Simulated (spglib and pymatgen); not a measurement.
SrAg2: a form to analyse

Space group Imma (No. 74); a = 4.763 Å, b = 7.763 Å, c = 8.315 Å, α = 90.00°, β = 90.00°, γ = 90.00°

| atom | site | symmetry | x | y | z |
|---|---|---|---|---|---|
| Sr | 4e | mm2 | 0.0000 | 0.2500 | 0.0450 |
| Ag | 8h | m.. | 0.0000 | 0.0546 | 0.6623 |

Question: Compute the powder pattern for Ag Kα radiation (λ = 0.560885 Å).

Answer: Simulated powder pattern, Ag Kα, λ = 0.560885 Å (kinematic, ideal powder, no thermal factors, no anomalous dispersion; the 30 strongest lines at most, above 1 %, up to 2θ = 30°):

```csv
2θ (°),d (Å),I/Imax (%),hkl
5.67,5.674,13,(011)
8.29,3.881,13,(020)
11.08,2.904,46,(112)
11.35,2.837,38,(022)
11.38,2.829,100,(121)
13.04,2.471,40,(031)
13.45,2.395,83,(103)
13.53,2.381,50,(200)
15.82,2.038,18,(123)
16.16,1.995,19,(132)
17.61,1.832,9.7,(024)
17.69,1.824,23,(222)
18.83,1.715,29,(231)
19.86,1.626,8.6,(015)
21.07,1.534,32,(134)
21.18,1.526,7.5,(051)
21.44,1.508,5.8,(143)
22.20,1.457,6.5,(312)
22.27,1.452,9.5,(224)
22.35,1.447,15,(321)
23.26,1.391,25,(152)
23.49,1.378,16,(303)
24.11,1.343,9.5,(215)
24.82,1.305,5.7,(026)
25.21,1.285,8.6,(251)
27.25,1.191,6.2,(400)
28.37,1.144,7.4,(226)+(402)
28.52,1.138,6.6,(163)+(420)
28.62,1.135,9.3,(055)
28.64,1.134,12,(334)
```

Structure: Materials Project mp-30356, relaxed with DFT. Worked out with spglib and pymatgen to 0.01 Å.
